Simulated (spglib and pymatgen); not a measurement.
```
Pm2O3
1.0
    3.80506     0.00000     0.00000
   -1.90253     3.29528     0.00000
    0.00000     0.00000     5.97084
Pm O
2 3
Direct
  0.66667   0.33333   0.25187
  0.33333   0.66667   0.74813
  0.33333   0.66667   0.14544
  0.66667   0.33333   0.85456
  0.00000   0.00000   0.50000
```

Compute the reciprocal basis b1, b2, b3 (a_i·b_j = 2π δ_ij).

rows in 1/Å:
```
1.6513  0.9534  0.0000
0.0000  1.9067  0.0000
0.0000  0.0000  1.0523
```

Zone volume 3.313 Å⁻³.

How many irreducible k-points remain of a Γ-centred 18×18×8 mesh, with time reversal?

266 of 2592.

Give a standard band path and its points in this reciprocal basis.

This is not unique; one that fits is the path of Hinuma et al. (seekpath, lattice type hP2): Γ–M, M–K, K–Γ, Γ–A, A–L, L–H, H–A, L–M, H–K.

```tsv
point	k1	k2	k3
Γ	0.0000	0.0000	0.0000
M	0.5000	0.0000	0.0000
K	0.3333	0.3333	0.0000
A	0.0000	0.0000	0.5000
L	0.5000	0.0000	0.5000
H	0.3333	0.3333	0.5000
```

Structure: Materials Project mp-547622, relaxed with DFT. Worked out with spglib and pymatgen to 0.01 Å.
